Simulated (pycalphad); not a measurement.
An equivalent pycalphad script:

```python
from pycalphad import Database, equilibrium, calculate, variables as v
import numpy as np
db = Database('COST507.tdb')
comps = ['ZR', 'V', 'VA']
phases = ['BCC_A2', 'HCP_A3', 'LIQUID', 'OMEGA', 'V2ZR']
eq = equilibrium(db, comps, phases, {v.X('V'): 0.6975, v.T: np.arange(2400, 499, -50), v.P: 101325, v.N: 1}, output=['HM', 'SM'])
```

CALPHAD calculation (pycalphad, COST 507 light-alloy database (1999)), 1 atm. These are 1990s assessments: newer ones move some temperatures and phases. Phase fractions are per mole of atoms. Kinetics are ignored, which matters at the lower temperatures.

Results at three of the temperatures:

```
T = 1800.00 K, P = 101325 Pa, N = 1 mol of atoms
G = -112325 J/mol, H = 60158 J/mol, S = 95.82 J/(mol K)  (SER reference)
chemical potentials (J/mol): Zr -132006, V -103790
phase             fraction      x(Zr)       x(V)
LIQUID              0.8702     0.3414     0.6586
BCC_A2              0.1298     0.0419     0.9581
```

```
T = 1700.00 K, P = 101325 Pa, N = 1 mol of atoms
G = -102936 J/mol, H = 53656 J/mol, S = 92.11 J/(mol K)  (SER reference)
chemical potentials (J/mol): Zr -119899, V -95580
phase             fraction      x(Zr)       x(V)
LIQUID              0.6998     0.4131     0.5869
BCC_A2              0.3002     0.0447     0.9553
```

```
T = 1650.00 K, P = 101325 Pa, N = 1 mol of atoms
G = -98371 J/mol, H = 51002 J/mol, S = 90.53 J/(mol K)  (SER reference)
chemical potentials (J/mol): Zr -114100, V -91549
phase             fraction      x(Zr)       x(V)
LIQUID              0.6459     0.4434     0.5566
BCC_A2              0.3541     0.0455     0.9545
```

Changes of the phase set, refined by bisection:

| T (°C) | phases above | phases below |
|---|---|---|
| 1573.3 | LIQUID | BCC_A2 + LIQUID |
| 1279.6 | BCC_A2 + LIQUID | BCC_A2 + V2ZR |

Database names, with the compositions (at.%) that they take in these runs: V2ZR: V 67 Zr 33. BCC_A2 is bcc.
